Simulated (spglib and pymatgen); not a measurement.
# GdZnPO in R-3m

Space group R-3m, hexagonal axes (No. 166); a = 3.935 Å, b = 3.935 Å, c = 30.653 Å, α = 90.00°, β = 90.00°, γ = 120.00°

```csv
atom,site,symmetry,x,y,z
Gd,6c,3m,0.0000,0.0000,0.3804
Zn,6c,3m,0.0000,0.0000,0.1963
P,6c,3m,0.0000,0.0000,0.1125
O,6c,3m,0.0000,0.0000,0.3053
```

Problem. How many optical modes are there at Γ, of which symmetry, and which show in IR and Raman spectra?

Solution. Point group -3m, 8 atoms in the primitive cell, 24 modes. Γ = 4A1g + 4Eg + 4A2u + 4Eu. Acoustic: A2u + Eu. IR active: 3A2u + 3Eu. Raman active: 4A1g + 4Eg. Silent: none. (Labels as in phonopy's character tables, standard setting.)

Structure: Materials Project mp-545506, relaxed with DFT. Analysis: spglib and pymatgen, 0.01 Å.
